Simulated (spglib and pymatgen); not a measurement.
```
CELL_PARAMETERS angstrom
      4.70728     0.00000     0.00000
     -2.35364     4.07662     0.00000
      0.00000     0.00000     7.71640
ATOMIC_POSITIONS crystal
  Eu 0.00000 0.00000 0.00000
  Mg 0.66667 0.33333 0.36914
  Mg 0.33333 0.66667 0.63086
  Sb 0.33333 0.66667 0.25300
  Sb 0.66667 0.33333 0.74700
```

Give the reciprocal lattice vectors (with 2π) and the volume of the Brillouin zone.

rows in 1/Å:
```
1.3348  0.7706  0.0000
0.0000  1.5413  0.0000
0.0000  0.0000  0.8143
```

Zone volume 1.675 Å⁻³.

How many irreducible k-points remain of a Γ-centred 8×8×5 mesh, with time reversal?

40 of 320.

Coordinates from mp-582736 of the Materials Project (computed, not measured). Analysis: spglib and pymatgen, 0.01 Å.
